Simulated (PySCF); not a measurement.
Gas-phase reaction: Ti(OH)₄ → TiO₂ + O₂ + 4 H

Energies from PySCF (xtb for GFN2), thermal terms from the rigid-rotor harmonic-oscillator model, ideal gas at 1 bar. 6-31G* has spherical d functions here. Open shells (unrestricted): O₂ (multiplicity 3), H (multiplicity 2); the rest are closed-shell singlets. GFN2 has no spin-polarisation term. B3LYP is the form with VWN-RPA correlation. Ti(OH)₄: computed as isolated molecules; such fragments, hydroxides, amides, oligomers or adducts are transient or little studied in the gas. The harmonic model lacks anharmonicity and excited electronic states, which grow with temperature; levels with a mode under 35 cm⁻¹ are left out.

ΔH° and ΔS° at 298 K: B3LYP/6-31G* 1754 kJ, 560 J/K; GFN2-xTB 2364 kJ, 530 J/K; HF/6-31G* 1608 kJ, 548 J/K.

Question: With the heat capacities included, give log10 K (1 bar) at 500, 1600, 1800, 2000, 2500 K from B3LYP/6-31G*, GFN2-xTB, HF/6-31G*.

Answer: 
| T (K) | B3LYP/6-31G* | GFN2-xTB | HF/6-31G* |
|---|---|---|---|
| 500 | -153.9 | -219.3 | -139.3 |
| 1600 | -27.7 | -49.4 | -23.6 |
| 1800 | -21.3 | -40.8 | -17.8 |
| 2000 | -16.2 | -34.0 | -13.1 |
| 2500 | -7.1 | -21.7 | -4.8 |
